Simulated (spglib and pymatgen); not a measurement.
**Dy(PRu)$_{2}$: a form to analyse**

Given:

```yaml
crystal:
  lattice:
    - [-2.01704, 2.01704, 4.75670]
    - [2.01704, -2.01704, 4.75670]
    - [2.01704, 2.01704, -4.75670]
  atoms:
    - { symbol: Dy, position: [0.00000, 0.00000, 0.00000] }
    - { symbol: P, position: [0.37459, 0.37459, 0.00000] }
    - { symbol: P, position: [0.62541, 0.62541, 0.00000] }
    - { symbol: Ru, position: [0.25000, 0.75000, 0.50000] }
    - { symbol: Ru, position: [0.75000, 0.25000, 0.50000] }
```

Problem. Determine the space group and list the independent atoms.

Solution. Tetragonal, point group 4/mmm, Pearson symbol tI10; the primitive cell holds 5 atoms. Sites, in one of the equivalent choices of origin:

Space group I4/mmm (No. 139); a = 4.034 Å, b = 4.034 Å, c = 9.513 Å, α = 90.00°, β = 90.00°, γ = 90.00°

```csv
atom,site,symmetry,x,y,z
Dy,2a,4/mmm,0.0000,0.0000,0.0000
P,4e,4mm,0.0000,0.0000,0.3746
Ru,4d,-4m2,0.0000,0.5000,0.2500
```

Coordinates from mp-569089 of the Materials Project (computed, not measured). By spglib and pymatgen, symprec 0.01 Å.
